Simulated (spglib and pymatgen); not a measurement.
# K2NaLuCl6: one structure

```
CELL_PARAMETERS angstrom
      0.00000     5.30754     5.30754
      5.30754     0.00000     5.30754
      5.30754     5.30754     0.00000
ATOMIC_POSITIONS crystal
  K  0.75000 0.75000 0.75000
  K  0.25000 0.25000 0.25000
  Na 0.50000 0.50000 0.50000
  Lu 0.00000 0.00000 0.00000
  Cl 0.75775 0.24225 0.24225
  Cl 0.24225 0.75775 0.75775
  Cl 0.24225 0.75775 0.24225
  Cl 0.75775 0.24225 0.75775
  Cl 0.24225 0.24225 0.75775
  Cl 0.75775 0.75775 0.24225
```

Compute the reciprocal basis b1, b2, b3 (a_i·b_j = 2π δ_ij).

rows in 1/Å:
```
-0.5919   0.5919   0.5919
 0.5919  -0.5919   0.5919
 0.5919   0.5919  -0.5919
```

Zone volume 0.8295 Å⁻³.

Reduce the Γ-centred 7×7×7 Monkhorst–Pack mesh by symmetry and time reversal: how many points are left?

20 of 343.

Coordinates from mp-1111639 of the Materials Project (computed, not measured). (spglib and pymatgen; tolerance 0.01 Å.)
